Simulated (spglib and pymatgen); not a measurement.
# TbNiC2: a form to analyse

TbNiC₂: orthorhombic, a = 3.6217 Å, b = 4.4841 Å, c = 5.9937 Å, α = 90.00°, β = 90.00°, γ = 90.00°.

Compute d for (223) and (3 3 -1) and their interplanar angle.

d(223) = 1.151 Å, d(3 3 -1) = 0.928 Å, angle between normals 44.1°; both lie in the zone [-1 1 0].

Give the spacings of the planes (2 1 -2) and (012) and the angle between them.

d(2 1 -2) = 1.465 Å, d(012) = 2.492 Å, angle between normals 103.0°; both lie in the zone [2 -2 1].

Give the spacings of the planes (120) and (2 -1 -1) and the angle between them.

d(120) = 1.906 Å, d(2 -1 -1) = 1.617 Å, angle between normals 80.6°; both lie in the zone [-2 1 -5].

Coordinates from mp-3061 of the Materials Project (computed, not measured). (spglib and pymatgen; tolerance 0.01 Å.)
